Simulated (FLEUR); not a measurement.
# How the functional moves the magnetism of 1 ML Fe on Ag(001), 3 substrate layers, part 2 of 2

One start of 1 ML Fe on Ag(001), 3 substrate layers is run at each set of the functional.

FLEUR MaX-R8.1; several functionals; all-electron FLAPW film, Dirac cores, scalar-relativistic bands.

So far, largest spin moment in the muffin-tin sphere (μB): step 2 (rung 1 (LDA (VWN)), start ferro +, LDA LAPW, FLEUR) 3.00; step 3 (PBE LAPW) 3.05; step 4 (PBEsol LAPW) 3.05; step 5 (revPBE LAPW) 3.07.

## 6. Set 5 (Wu-Cohen GGA), start ferro +

Level of this step: Wu-Cohen GGA; all-electron FLAPW film, Dirac cores, scalar-relativistic bands (FLEUR).

inp.xml reads:

```
<?xml version="1.0" encoding="UTF-8" standalone="no"?>
<fleurInput fleurInputVersion="0.39">
   <comment>
      FeAg3
   </comment>
   <calculationSetup>
      <cutoffs Kmax="3.6" Gmax="10.8" GmaxXC="10.8" numbands="0"/>
      <scfLoop itmax="120" minDistance="0.00002" maxIterBroyd="15" imix="Anderson" alpha="0.03" precondParam="0.0" spinf="2.0" sdNocoIR="T"/>
      <coreElectrons ctail="T" frcor="F" kcrel="0" coretail_lmax="0"/>
      <xcFunctional name="wc" relativisticCorrections="F"/>
      <magnetism jspins="2"/>
      <soc l_soc="F" theta="0.0" phi="0.0" spav="F"/>
      <expertModes spex="0" secvar="F"/>
      <geometryOptimization l_f="F" forcealpha="1.0" forcemix="BFGS" epsdisp="0.00001" epsforce="0.00001"/>
      <ldaU l_linMix="F" mixParam="0.05" spinf="1.0"/>
   </calculationSetup>
   <cell>
      <bzIntegration valenceElectrons="67.0" mode="hist" fermiSmearingEnergy="0.00110248">
         <kPointListSelection listName="default-1"/>
         <xi:include xmlns:xi="http://www.w3.org/2001/XInclude" href="kpts.xml"> </xi:include>
      </bzIntegration>
      <xi:include xmlns:xi="http://www.w3.org/2001/XInclude" href="sym.xml"> </xi:include>
      <filmLattice scale="1.0" dVac="16.73" dTilda="19.23">
         <bravaisMatrixFilm>
            <row-1>    5.4592014554650712     0.0000000000000000</row-1>
            <row-2>    0.0000000000000000     5.4592014554650712</row-2>
         </bravaisMatrixFilm>
         <vacuumEnergyParameters vacuum="1" spinUp="-.25" spinDown="-.25"/>
         <vacuumEnergyParameters vacuum="2" spinUp="-.25" spinDown="-.25"/>
      </filmLattice>
   </cell>
   <atomSpecies>
      <species name="Silver (Ag)" element="Ag" atomicNumber="47">
         <mtSphere radius="2.43" gridPoints="803" logIncrement="0.016"/>
         <atomicCutoffs lmax="10" lnonsphr="8"/>
         <electronConfig flipSpins="F">
            <coreConfig>(1s1/2) (2s1/2) (2p1/2) (2p3/2) (3s1/2) (3p1/2) (3p3/2) (4s1/2) (3d3/2) (3d5/2)</coreConfig>
            <valenceConfig>(4p1/2) (4p3/2) (5s1/2) (4d3/2) (4d5/2)</valenceConfig>
            <stateOccupation state="(5s1/2)" spinUp="0.500000" spinDown="0.500000"/>
         </electronConfig>
         <energyParameters s="5" p="5" d="4" f="4"/>
         <lo type="SCLO" l="1" n="4" eDeriv="0"/>
      </species>
      <species name="Iron (Fe) 2.801" element="Fe" atomicNumber="26">
         <mtSphere radius="2.43" gridPoints="803" logIncrement="0.015"/>
         <atomicCutoffs lmax="10" lnonsphr="8"/>
         <electronConfig flipSpins="F">
            <coreConfig>(1s1/2) (2s1/2) (2p1/2) (2p3/2)</coreConfig>
            <valenceConfig>(3s1/2) (3p1/2) (3p3/2) (4s1/2) (3d3/2) (3d5/2)</valenceConfig>
            <stateOccupation state="(3d3/2)" spinUp="1.4005" spinDown="0.9995"/>
            <stateOccupation state="(3d5/2)" spinUp="3.0" spinDown="0.6"/>
         </electronConfig>
         <energyParameters s="4" p="4" d="3" f="4"/>
         <lo type="SCLO" l="0" n="3" eDeriv="0"/>
         <lo type="SCLO" l="1" n="3" eDeriv="0"/>
      </species>
   </atomSpecies>
   <atomGroups>
      <atomGroup species="Silver (Ag)">
         <filmPos label="                   1">.0000000000 .0000000000 -5.5348414437</filmPos>
         <force calculate="T" relaxXYZ="TTT"/>
      </atomGroup>
      <atomGroup species="Silver (Ag)">
         <filmPos label="                   2">1.000/2.000 1.000/2.000 -1.6746297088</filmPos>
         <force calculate="T" relaxXYZ="TTT"/>
      </atomGroup>
      <atomGroup species="Silver (Ag)">
         <filmPos label="                   3">.0000000000 .0000000000 2.1856195520</filmPos>
         <force calculate="T" relaxXYZ="TTT"/>
      </atomGroup>
      <atomGroup species="Iron (Fe) 2.801">
         <filmPos label="                   4">1.000/2.000 1.000/2.000 5.5348414437</filmPos>
         <force calculate="T" relaxXYZ="TTT"/>
      </atomGroup>
   </atomGroups>
   <output dos="F" band="F" slice="F">
      <bandDOS minEnergy="-.5*Htr" maxEnergy="0.5*Htr" sigma="0.015" storeEVData="T"/>
      <plotting iplot="0" polar="F">
         <plot TwoD="T" vec1="  1.0  0.0  0.0" vec2="  0.0  1.0  0.0" vec3="  0.0  0.0  1.0" zero="  0.0  0.0 -0.5" file="plot"/>
      </plotting>
      <moessbauerParams electricFieldGradient="F" isomerShift="F" coreHyperfine="F" valenceHyperfine="F"/>
   </output>
</fleurInput>
```

crystal.txt reads:

```
FeAg3
&input film=T cartesian=F /
2.88888500000  0.00000000000  0.00000000000
0.00000000000  2.88888500000  0.00000000000
0.00000000000  0.00000000000  1.00000000000
1.8897261246
1.0 1.0 1.0

4
47 0.00000000000  0.00000000000  -5.53484144371
47 0.50000000000  0.50000000000  -1.67462970878
47 0.00000000000  0.00000000000  2.18561955202
26 0.50000000000  0.50000000000  5.53484144371 : 2.801

&kpt div1=10 div2=10 div3=1 gamma=T /
```

On the command line:

```sh
> OMP_NUM_THREADS=1 inpgen -f crystal.txt > inpgen.log  # inp.xml is then edited as shown
> OMP_NUM_THREADS=1 mpirun -n 4 fleur_MPI > fleur.log
```

The log of the run:

```text
[banner, memory and clock lines left out]
Welcome to FLEUR        (www.flapw.de)
      MaX-Release 8.1          (www.max-centre.eu)

 ========== k-point set info ==========
 Selected k-point list: default-1
 k-point list type: mesh
 0 x 0 x 0
 Number of k points: 24

 [... set-up left out ...]
 Iteration:     1   Distance:      42.66331411 me/bohr^3
 Iteration:     2   Distance:      20.94125724 me/bohr^3
 Iteration:     3   Distance:      10.77764576 me/bohr^3
 Iteration:     4   Distance:      10.28156090 me/bohr^3
 Iteration:     5   Distance:       6.09113788 me/bohr^3
[...]
<sumOfEigenvalues value="   -10354.6765052264">
               <coreElectrons value="-10283.7771590224"/>
               <valenceElectrons value="-70.8993462040"/>
            </sumOfEigenvalues>
         [... left out ...]
            <freeEnergy value="-17222.1860936678"/>
            <extrapolationTo0K value="-17222.1858718538"/>
         </totalEnergy>
         <densityConvergence units="me/bohr^3">
            <chargeDensity spin="1" distance="0.0000022172"/>
            <chargeDensity spin="2" distance="0.0000048792"/>
            <overallChargeDensity distance="0.0000059121"/>
            <spinDensity distance="0.0000047426"/>
         </densityConvergence>
      </iteration>
```

Run time: 2.6 min. Hardware: 4 MPI ranks of Arm Neoverse V1, shared host; peak memory 0.44 GiB.

Numbers from this step:

| Quantity | Value |
| --- | --- |
| free energy | -468639.5578 eV |
| program's band gap on this mesh (in a metal only a level spacing) | 0.009008 eV |
| magnetization | 2.963 μB |
| final state | ferromagnetic |
| largest moment | 3.035 μB |

The largest moment moves by -0.03 μB from set 4, at 1.0 times its CPU time.

## 7. Set 6 (PW91), start ferro +

inp.xml, as its differences from that of step 6:

```diff
@@ -9,3 +9,3 @@
       <coreElectrons ctail="T" frcor="F" kcrel="0" coretail_lmax="0"/>
-      <xcFunctional name="wc" relativisticCorrections="F"/>
+      <xcFunctional name="pw91" relativisticCorrections="F"/>
       <magnetism jspins="2"/>
```

crystal.txt is that of step 6.

The log of the run:

```text
[banner, memory and clock lines left out]
Welcome to FLEUR        (www.flapw.de)
      MaX-Release 8.1          (www.max-centre.eu)

 ========== k-point set info ==========
 Selected k-point list: default-1
 k-point list type: mesh
 0 x 0 x 0
 Number of k points: 24

 [... set-up left out ...]
 Iteration:     1   Distance:      44.76733707 me/bohr^3
 Iteration:     2   Distance:      22.82775199 me/bohr^3
 Iteration:     3   Distance:      10.28896499 me/bohr^3
 Iteration:     4   Distance:       9.82393440 me/bohr^3
 Iteration:     5   Distance:       6.16578476 me/bohr^3
[...]
<sumOfEigenvalues value="   -10357.6184588417">
               <coreElectrons value="-10286.5709797603"/>
               <valenceElectrons value="-71.0474790814"/>
            </sumOfEigenvalues>
         [... left out ...]
            <freeEnergy value="-17227.4725313677"/>
            <extrapolationTo0K value="-17227.4723359367"/>
         </totalEnergy>
         <densityConvergence units="me/bohr^3">
            <chargeDensity spin="1" distance="0.0000020007"/>
            <chargeDensity spin="2" distance="0.0000096044"/>
            <overallChargeDensity distance="0.0000097998"/>
            <spinDensity distance="0.0000098213"/>
         </densityConvergence>
      </iteration>
```

The job ended after 2.6 min (4 MPI ranks; peak memory 0.43 GiB).

Read from the output:

```yaml
free_energy: -468783.4091 eV
program_s_band_gap_on_this_mesh_in_a_metal_only_a_level_spacing: 0.01250 eV
magnetization: 2.96 μB
final_state: ferromagnetic
largest_moment: 3.034 μB
```

The largest moment is that of set 5, at 0.98 times its CPU time.

## 8. Side by side

List, by row:

| set | functional | state from the first start | moment, first (μB) | CPU time (s), all starts |
| --- | --- | --- | --- | --- |
| 1 | LDA (VWN) | ferromagnetic | 2.997 | 530.7 |
| 2 | PBE | ferromagnetic | 3.052 | 633.6 |
| 3 | PBEsol | ferromagnetic | 3.053 | 626.5 |
| 4 | revPBE | ferromagnetic | 3.068 | 628.9 |
| 5 | Wu-Cohen GGA | ferromagnetic | 3.035 | 634.3 |
| 6 | PW91 | ferromagnetic | 3.034 | 619.5 |

## 9. Outcome

```
range of the moment in the table, first start : 3.00 to 3.07 μB
range of CPU time                             : 8.8 min to 11 min
```

What this shows: For the first start the functionals give moments from 3.00 to 3.07 μB, so the functional hardly matters here; all use the same cell, so differences in their own lattice constants don't enter. Only the parallel order fits this cell, so the list says nothing of other orders. A substrate of 3 unrelaxed layers is a model; thickness and relaxation can move these numbers.

[Logs and program files are shortened in this print: banners, set-up blocks, solver, clock and traceback lines can be left out without a mark of their own.]

[Logs are printed without paths, hosts, clocks, repeated set-up lines and the standing remarks that a program may print on its own settings, such as how far it seeks lower states.]

[Hosts, paths, dates, database ids (printed as entryN), source tags and the programs' standing remarks are cut or masked in the printed files.]

[Where a cell is said to come from a database of computed structures, the database is the Materials Project.]
